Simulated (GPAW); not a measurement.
# Convergence study of the plane-wave cutoff for LiCl (I4mm, 2 atoms in the cell)

```
CELL_PARAMETERS angstrom
      0.00000     2.57771     2.57771
      2.57771     0.00000     2.57771
      2.57771     2.57771     0.00000
ATOMIC_POSITIONS crystal
  Li 0.00970 0.00970 0.99030
  Cl 0.50000 0.50000 0.50000
```

Level of theory: PBEsol, GPAW PAW datasets PBEsol (made by gpaw-setup) (plane waves; GPAW).

Base settings: mode = pw; ecut = 600 eV; xc = PBEsol; kpts = 3 3 3; mesh shift (steps) = 0 0 0; occupations.name = fermi-dirac; occupations.width = 0.05 eV; nbands = -4; convergence.bands = -2; symmetry.symmorphic = false.

The second cell is the first with its lattice scaled by 0.98.

The mesh stays at the base's, so the ladder's end is converged at best in this setting alone.

Only quantities that move along the ladder and can be compared are tabulated; the gap is left out on so coarse a mesh.

The count of work is k-points × plane waves × bands × iterations; it is no time. 

The starting cell has typed, rounded lattice constants, without a prior relaxation at this level. Its lattice was rescaled by up to half a per cent. One atom was moved a little off its site on purpose.

| ecut | free energy less the last step's (meV/atom) | energy of the compressed cell less the first (meV/atom) | pressure (GPa) | count of work / last |
|---|---|---|---|---|
| 210 eV | 94.71 | 1.70 | -5.18 | 0.058 |
| 240 eV | 38.58 | -1.77 | -2.18 | 0.091 |
| 270 eV | 22.29 | 2.72 | -1.04 | 0.100 |
| 300 eV | 21.49 | 1.66 | -0.75 | 0.12 |
| 330 eV | 22.59 | 1.03 | -0.81 | 0.14 |
| 360 eV | 21.45 | 1.29 | -0.93 | 0.13 |
| 420 eV | 16.04 | 1.44 | -1.11 | 0.16 |
| 480 eV | 10.04 | 1.17 | -1.10 | 0.20 |
| 540 eV | 6.06 | 0.88 | -1.02 | 0.22 |
| 600 eV | 3.68 | 1.03 | -0.94 | 0.26 |
| 660 eV | 2.49 | 1.09 | -0.89 | 0.32 |
| 720 eV | 1.84 | 1.08 | -0.87 | 0.35 |
| 810 eV | 1.27 | 1.09 | -0.86 | 0.43 |
| 900 eV | 0.86 | 1.07 | -0.86 | 0.50 |
| 1050 eV | 0.37 | 1.07 | -0.85 | 0.63 |
| 1200 eV | 0.13 | 1.07 | -0.84 | 0.77 |
| 1440 eV | 0.00 | 1.07 | -0.84 | 1.0 |

Coarsest ecut that holds the free energy within 5 meV/atom of the last step, with all finer ones: 600 eV, at 0.26 of the last step's count of work; the step before is off by 6.1 meV/atom.

Coarsest ecut that holds the pressure within 1 GPa of the last step, with all finer ones: 270 eV, at 0.100 of the last step's count of work; the step before is off by 1.3 GPa.

Coarsest ecut that holds the energy of the compressed cell less the first within 0.5 meV/atom of the last step, with all finer ones: 330 eV, at 0.14 of the last step's count of work; the step before is off by 0.59 meV/atom.

The energy difference between the two cells stays within 1 meV/atom of the last step's from 300 eV on, the total only from 900 eV on: much of the error is common to both cells and cancels.

Two neighbours can agree and both be off: 270 eV and 300 eV differ by 0.80 meV/atom in the free energy, yet lie about 21 meV/atom from the last step.

At the lowest cutoff the pressure lies 4.3 GPa under the last step's, the usual sign of Pulay stress in an incomplete plane-wave basis.
